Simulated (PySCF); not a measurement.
Gas-phase reaction: WO2(OH)2 + 3 O → WO3 + 2 HO2

Method: PySCF energies (xtb for GFN2) plus ideal-gas RRHO corrections (1 bar). † marks an energy on the PBE0/def2-TZVP geometry and frequencies; other levels use their own. MP2 and CCSD(T) freeze the core. Open shells (unrestricted): O (multiplicity 3, electronic degeneracy 9), HO2 (multiplicity 2); the rest are closed-shell singlets. GFN2 has no spin-polarisation term. Spin-orbit splitting is ignored; it lowers the true energy and changes the entropy of O. B3LYP is the form with VWN-RPA correlation. W: scalar-relativistic def2 core potential, no spin-orbit coupling. No R ln 2 is added for the mirror-image form of WO2(OH)2. MP2 isn't extrapolated to the basis-set limit; its ΔH°(298 K) is -97.0 kJ in def2-SVP and -134.6 kJ in def2-TZVPP. CCSD(T) isn't extrapolated to the basis-set limit; its ΔH°(298 K) is -60.5 kJ in def2-SVP and -91.2 kJ in def2-TZVPP. The harmonic model lacks anharmonicity and excited electronic states, which grow with temperature; levels with a mode under 35 cm⁻¹ are left out. Warning, large T1 diagnostic: WO2(OH)2, WO3 (CCSD(T)/def2-SVP†). Warning, point group unlike the PBE0 one: WO2(OH)2 (GFN2-xTB).

```json
[
 {"level": "B3LYP/def2-TZVP†", "ΔE electronic, kJ": "-181", "ΔH°(298 K), kJ": "-173", "ΔS°(298 K), J/K": "-77", "ΔG°(1400 K), kJ": "-28"},
 {"level": "BLYP/def2-TZVP†", "ΔE electronic, kJ": "-286", "ΔH°(298 K), kJ": "-278", "ΔS°(298 K), J/K": "-77", "ΔG°(1400 K), kJ": "-133"},
 {"level": "CCSD(T)/def2-SVP†", "ΔE electronic, kJ": "-68", "ΔH°(298 K), kJ": "-60", "ΔS°(298 K), J/K": "-77", "ΔG°(1400 K), kJ": "84"},
 {"level": "GFN2-xTB", "ΔE electronic, kJ": "-1089", "ΔH°(298 K), kJ": "-1081", "ΔS°(298 K), J/K": "-80", "ΔG°(1400 K), kJ": "-931"},
 {"level": "HF/def2-TZVP†", "ΔE electronic, kJ": "451", "ΔH°(298 K), kJ": "459", "ΔS°(298 K), J/K": "-77", "ΔG°(1400 K), kJ": "604"},
 {"level": "MP2/def2-SVP†", "ΔE electronic, kJ": "-105", "ΔH°(298 K), kJ": "-97", "ΔS°(298 K), J/K": "-77", "ΔG°(1400 K), kJ": "48"},
 {"level": "PBE/def2-SVP", "ΔE electronic, kJ": "-350", "ΔH°(298 K), kJ": "-345", "ΔS°(298 K), J/K": "-84", "ΔG°(1400 K), kJ": "-191"},
 {"level": "PBE/def2-TZVP†", "ΔE electronic, kJ": "-329", "ΔH°(298 K), kJ": "-321", "ΔS°(298 K), J/K": "-77", "ΔG°(1400 K), kJ": "-177"},
 {"level": "r2SCAN/def2-TZVP†", "ΔE electronic, kJ": "-196", "ΔH°(298 K), kJ": "-189", "ΔS°(298 K), J/K": "-77", "ΔG°(1400 K), kJ": "-44"},
 {"level": "ωB97M-V/def2-TZVP†", "ΔE electronic, kJ": "-151", "ΔH°(298 K), kJ": "-144", "ΔS°(298 K), J/K": "-77", "ΔG°(1400 K), kJ": "1"},
 {"level": "ωB97X-V/def2-TZVP†", "ΔE electronic, kJ": "-166", "ΔH°(298 K), kJ": "-159", "ΔS°(298 K), J/K": "-77", "ΔG°(1400 K), kJ": "-14"}
]
```
ΔH° is lowest at GFN2-xTB and highest at HF/def2-TZVP†. No reference value is set beside these.
